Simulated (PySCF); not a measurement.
Gas-phase reaction: 4 Si + 5 H2 = i-Si4H10

Method: PySCF energies plus ideal-gas RRHO corrections (1 bar). † marks an energy on the PBE0/def2-TZVP geometry and frequencies; other levels use their own. MP2 freezes the core. Open shells (unrestricted): Si (multiplicity 3); the rest are closed-shell singlets. Spin-orbit splitting is ignored; it lowers the true energy and changes the entropy of Si. B3LYP is the form with VWN-RPA correlation. MP2 isn't extrapolated to the basis-set limit.

```
level               ΔH°(298 K), kJ
------------------  --------------
B3LYP/def2-TZVP†               [?]
MP2/def2-SVP†                -1587
PBE0/def2-SVP†                 [?]
PBE0/def2-TZVP               -1708
ωB97X-V/def2-TZVP†           -1772
```

**Question.** Some entries are withheld; supply them.

**Answer.** 
- B3LYP/def2-TZVP†, ΔH°(298 K), kJ: -1611
- PBE0/def2-SVP†, ΔH°(298 K), kJ: -1730
